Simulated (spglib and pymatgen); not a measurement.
Space group P6₃/mmc (No. 194); a = 7.0087 Å, b = 7.0087 Å, c = 5.4249 Å, α = 90.00°, β = 90.00°, γ = 120.00°

```
atom  site  symmetry       x       y       z
----  ----  --------  ------  ------  ------
Tm      6h       mm2  0.1685  0.3371  0.2500
Sc      2d      -6m2  0.6667  0.3333  0.2500
```

### Question
List the strongest reflections for Co Kα radiation (λ = 1.79026 Å).

### Answer
Simulated powder pattern, Co Kα, λ = 1.79026 Å (kinematic, ideal powder, no thermal factors, no anomalous dispersion; the 30 strongest lines at most, above 1 %, up to 2θ = 90°):

```
2θ (°)  d (Å)  I/Imax (%)         hkl
------  -----  ----------  ----------
16.96   6.070         4.7  (1 0 -1 0)
25.57   4.045          16  (1 0 -1 1)
29.60   3.504         6.9  (1 1 -2 0)
34.31   3.035          24  (2 0 -2 0)
38.54   2.712          24      (0002)
39.51   2.649         100  (2 0 -2 1)
42.38   2.476         1.1  (1 0 -1 2)
45.93   2.294         1.7  (2 1 -3 0)
49.33   2.145         3.8  (1 1 -2 2)
50.13   2.113         4.7  (2 1 -3 1)
52.52   2.023         1.6  (3 0 -3 0)
52.54   2.022          15  (2 0 -2 2)
61.44   1.752          19  (2 2 -4 0)
61.46   1.752         1.5  (2 1 -3 2)
62.20   1.733         1.6  (1 0 -1 3)
67.00   1.622         1.6  (3 0 -3 2)
67.66   1.608         2.5  (3 1 -4 1)
70.37   1.553          19  (2 0 -2 3)
72.30   1.517         3.0  (4 0 -4 0)
74.92   1.472          22  (2 2 -4 2)
75.55   1.461          16  (4 0 -4 1)
78.15   1.420         1.4  (2 1 -3 3)
82.60   1.356         2.9      (0004)
83.16   1.349         1.9  (3 2 -5 1)
85.05   1.324         4.1  (4 0 -4 2)
```

The structure is the DFT-relaxed one (GGA, GGA+U or r2SCAN) of Materials Project entry mp-1187674. By spglib and pymatgen, symprec 0.01 Å.
